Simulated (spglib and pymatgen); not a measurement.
Sr(ErSe2)2 in Pnma

Space group Pnma (No. 62); a = 12.535 Å, b = 4.105 Å, c = 14.835 Å, α = 90.00°, β = 90.00°, γ = 90.00°

```tsv
atom	site	symmetry	x	y	z
Sr	4c	.m.	0.2406	0.7500	0.3348
Er	4c	.m.	0.0621	0.7500	0.1108
Er	4c	.m.	0.4174	0.2500	0.0982
Se	4c	.m.	0.2052	0.2500	0.1697
Se	4c	.m.	0.1282	0.2500	0.4702
Se	4c	.m.	0.0272	0.2500	0.7157
Se	4c	.m.	0.4104	0.2500	0.4234
```

### Question
Generate every atomic position in the conventional cell.

### Answer
28 atoms, in fractional coordinates:

```csv
atom,x,y,z
Sr,0.2406,0.7500,0.3348
Sr,0.2594,0.2500,0.8348
Sr,0.7406,0.7500,0.1652
Sr,0.7594,0.2500,0.6652
Er,0.0621,0.7500,0.1108
Er,0.4379,0.2500,0.6108
Er,0.5621,0.7500,0.3892
Er,0.9379,0.2500,0.8892
Er,0.0826,0.7500,0.5982
Er,0.4174,0.2500,0.0982
Er,0.5826,0.7500,0.9018
Er,0.9174,0.2500,0.4018
Se,0.2052,0.2500,0.1697
Se,0.2948,0.7500,0.6697
Se,0.7052,0.2500,0.3303
Se,0.7948,0.7500,0.8303
Se,0.1282,0.2500,0.4702
Se,0.3718,0.7500,0.9702
Se,0.6282,0.2500,0.0298
Se,0.8718,0.7500,0.5298
Se,0.0272,0.2500,0.7157
Se,0.4728,0.7500,0.2157
Se,0.5272,0.2500,0.7843
Se,0.9728,0.7500,0.2843
Se,0.0896,0.7500,0.9234
Se,0.4104,0.2500,0.4234
Se,0.5896,0.7500,0.5766
Se,0.9104,0.2500,0.0766
```

Coordinates from mp-1193520 of the Materials Project (computed, not measured). (spglib and pymatgen; tolerance 0.01 Å.)
